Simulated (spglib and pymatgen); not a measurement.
The cell below is in an arbitrary setting: basis, origin, orientation and order of atoms are not standard.

```xyz
20
Lattice="0.2124 2.6615 -9.5424 -2.4941 9.2515 2.5248 6.1470 -2.1212 -5.5995" Properties=species:S:1:pos:R:3 pbc="T T T"
Au     3.3580    -0.0796    -3.1357
Au     2.7655     8.1505    -4.7119
Au     2.2702     6.5422    -9.0301
Au     1.6157     2.9378    -6.1914
Au    -0.5712     5.4483    -2.9675
Au    -1.0885     9.0919    -7.1075
Er     2.1640     5.2115    -4.2589
Er     0.2624     6.2329    -0.1578
Er     4.1187     4.8555   -10.7456
Er    -1.8182    10.0741    -1.7051
Er     0.1586     4.4662    -8.3699
Er     3.4642     1.2511    -7.9069
Sb     3.6519     8.3014   -10.6980
Sb     0.7666     3.2542    -1.8805
Sb     0.9789     7.2708    -6.6663
Sb     1.7509     2.4467   -10.5670
Sb     5.2995     1.5844   -10.7285
Sb     3.8400     2.1936    -4.6802
Sb     0.4722     8.0312    -3.1270
Sb     3.4711     4.6812    -7.3331
```

**Question.** Determine the space group and list the independent atoms.

**Answer.** Cubic, point group -43m, Pearson symbol cI40; the primitive cell holds 20 atoms. Sites, in one of the equivalent choices of origin:

Space group I-43d (No. 220); a = 9.909 Å, b = 9.909 Å, c = 9.909 Å, α = 90.00°, β = 90.00°, γ = 90.00°

| atom | site | symmetry | x | y | z |
|---|---|---|---|---|---|
| Er | 12b | -4.. | 0.1250 | 0.5000 | 0.2500 |
| Sb | 16c | .3. | 0.1622 | 0.1622 | 0.1622 |
| Au | 12a | -4.. | 0.0000 | 0.2500 | 0.3750 |

The structure is the DFT-relaxed one (GGA, GGA+U or r2SCAN) of Materials Project entry mp-1105695. By spglib and pymatgen, symprec 0.01 Å.
